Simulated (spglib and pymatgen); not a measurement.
```
Dy(NiSb)2
1.0
    4.40771     0.00000     0.00000
    0.00000     4.40771     0.00000
    0.00000     0.00000     9.90133
Dy Ni Sb
2 4 4
Cartesian
  0.00000   2.20385   2.38959
  2.20385   0.00000   7.51174
  0.00000   0.00000   0.00000
  2.20385   2.20385   0.00000
  0.00000   2.20385   6.18645
  2.20385   0.00000   3.71488
  0.00000   0.00000   4.95066
  2.20385   2.20385   4.95066
  0.00000   2.20385   8.64396
  2.20385   0.00000   1.25737
```

### Question
Give the reciprocal lattice vectors (with 2π) and the volume of the Brillouin zone.

### Answer
rows in 1/Å:
```
1.4255  0.0000  0.0000
0.0000  1.4255  0.0000
0.0000  0.0000  0.6346
```

Zone volume 1.289 Å⁻³.

### Question
How many irreducible k-points remain of a Γ-centred 5×5×3 mesh, with time reversal?

### Answer
12 of 75.

The structure is the DFT-relaxed one (GGA, GGA+U or r2SCAN) of Materials Project entry mp-1080718. Analysis: spglib and pymatgen, 0.01 Å.
